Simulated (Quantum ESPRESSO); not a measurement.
# Electric field gradients in NaTaO$_{3}$

```yaml
crystal:
  lattice:
    - [3.86274, -3.90385, 0.00000]
    - [3.86274, 3.90385, 0.00000]
    - [0.00000, 0.00000, 7.82031]
  atoms:
    - { symbol: Na, position: [0.98815, 0.01185, 0.25000] }
    - { symbol: Na, position: [0.01185, 0.98815, 0.75000] }
    - { symbol: Na, position: [0.49756, 0.50244, 0.25000] }
    - { symbol: Na, position: [0.50244, 0.49756, 0.75000] }
    - { symbol: Ta, position: [0.50000, 0.00000, 0.50000] }
    - { symbol: Ta, position: [0.50000, 0.00000, 0.00000] }
    - { symbol: Ta, position: [0.00000, 0.50000, 0.50000] }
    - { symbol: Ta, position: [0.00000, 0.50000, 0.00000] }
    - { symbol: O, position: [0.96486, 0.45192, 0.25000] }
    - { symbol: O, position: [0.03514, 0.54808, 0.75000] }
    - { symbol: O, position: [0.45192, 0.96486, 0.75000] }
    - { symbol: O, position: [0.54808, 0.03514, 0.25000] }
    - { symbol: O, position: [0.20844, 0.79156, 0.04037] }
    - { symbol: O, position: [0.79156, 0.20844, 0.95963] }
    - { symbol: O, position: [0.79156, 0.20844, 0.54037] }
    - { symbol: O, position: [0.20844, 0.79156, 0.45963] }
    - { symbol: O, position: [0.29348, 0.29348, 0.50000] }
    - { symbol: O, position: [0.70652, 0.70652, 0.50000] }
    - { symbol: O, position: [0.70652, 0.70652, 0.00000] }
    - { symbol: O, position: [0.29348, 0.29348, 0.00000] }
```
The cell comes from the Materials Project (a computed structure). It is NaTaO3 in Cmcm; whether this form has been observed was not checked. Stability against distortions was not tested. The run has no spin polarisation.

Computed: field gradients by the PAW reconstruction of the field gradient on a scalar-relativistic PBE ground state (a modified build of Quantum ESPRESSO, JTH datasets), 30 Ha, k-mesh 4×4×3 through Γ.

| site | site symmetry | Vzz (10²¹ V/m²) | η_Q | ∣C_Q∣ (MHz) |
|---|---|---|---|---|
| Na1 (atoms 1, 2) | m2m | -1.03 | 0.78 | 2.59 (²³Na) |
| Na2 (atoms 3, 4) | m2m | 0.53 | 0.69 | 1.32 (²³Na) |
| Ta (atoms 5, 6, 7, 8) | -1 | 0.78 | 0.68 | 59.8 (¹⁸¹Ta) |
| O1 (atoms 9, 10, 11, 12) | m | 1.38 | 0.18 | 0.85 (¹⁷O) |
| O2 (atoms 13, 14, 15, 16) | m | 1.38 | 0.42 | 0.85 (¹⁷O) |
| O3 (atoms 17, 18, 19, 20) | 2 | 1.30 | 0.23 | 0.80 (¹⁷O) |

Quadrupole moments taken as inputs (sizes, barn, from the tables of PySCF and pymatgen): ²³Na 0.104, ¹⁸¹Ta 3.17, ¹⁷O 0.0256.

Principal values are ordered |Vxx| ≤ |Vyy| ≤ |Vzz|, η = (Vxx − Vyy)/Vzz, and C_Q = eQVzz/h is given by its size. Cores are frozen. Against all-electron runs on small test molecules, this scheme's |Vzz| missed by −2 to +6 % on O. Na, Ta had no test against all-electron runs. Spin–orbit coupling is left out, a limit on Ta. The structure is static (0 K, no zero-point motion).
